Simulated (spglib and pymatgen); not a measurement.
The cell below is in an arbitrary setting: basis, origin, orientation and order of atoms are not standard.

```cif
data_Eu6Ge10
_chemical_formula_sum 'Eu6 Ge10'
_space_group_name_H-M_alt 'P 1'
_space_group_IT_number 1
_cell_length_a 11.60161
_cell_length_b 13.77651
_cell_length_c 7.93051
_cell_angle_alpha 90.000
_cell_angle_beta 70.014
_cell_angle_gamma 26.918
loop_
_space_group_symop_operation_xyz
  'x, y, z'
loop_
_atom_site_label
_atom_site_type_symbol
_atom_site_fract_x
_atom_site_fract_y
_atom_site_fract_z
_atom_site_occupancy
Eu1 Eu 0.15987 0.22265 0.56298 1
Eu2 Eu 0.24843 0.38409 0.86454 1
Eu3 Eu 0.07131 0.56121 0.45310 1
Eu4 Eu 0.15987 0.72265 0.75466 1
Eu5 Eu 0.24843 0.88409 0.36454 1
Eu6 Eu 0.07131 0.06121 0.95310 1
Ge1 Ge 0.15987 0.22265 0.96321 1
Ge2 Ge 0.54115 0.34137 0.93111 1
Ge3 Ge 0.77923 0.91297 0.29266 1
Ge4 Ge 0.77923 0.41297 0.40562 1
Ge5 Ge 0.77859 0.60393 0.38653 1
Ge6 Ge 0.15987 0.72265 0.35443 1
Ge7 Ge 0.54051 0.03233 0.02498 1
Ge8 Ge 0.54051 0.53233 0.91202 1
Ge9 Ge 0.54115 0.84137 0.00525 1
Ge10 Ge 0.77859 0.10393 0.31239 1
```

### Question
What is the symmetry of this crystal? Give space group, standard cell and sites.

### Answer
Orthorhombic, point group mmm, Pearson symbol oS32; the primitive cell holds 16 atoms. Sites, in one of the equivalent choices of origin:

Space group Cmcm (No. 63); a = 9.724 Å, b = 7.931 Å, c = 9.759 Å, α = 90.00°, β = 90.00°, γ = 90.00°

| atom | site | symmetry | x | y | z |
|---|---|---|---|---|---|
| Eu | 8e | 2.. | 0.2943 | 0.0000 | 0.0000 |
| Eu | 4c | m2m | 0.0000 | 0.1542 | 0.7500 |
| Ge | 8g | ..m | 0.1906 | 0.2129 | 0.2500 |
| Ge | 8f | m.. | 0.0000 | 0.1935 | 0.0597 |
| Ge | 4c | m2m | 0.0000 | 0.4456 | 0.2500 |

Coordinates from mp-1189484 of the Materials Project (computed, not measured). (spglib and pymatgen; tolerance 0.01 Å.)
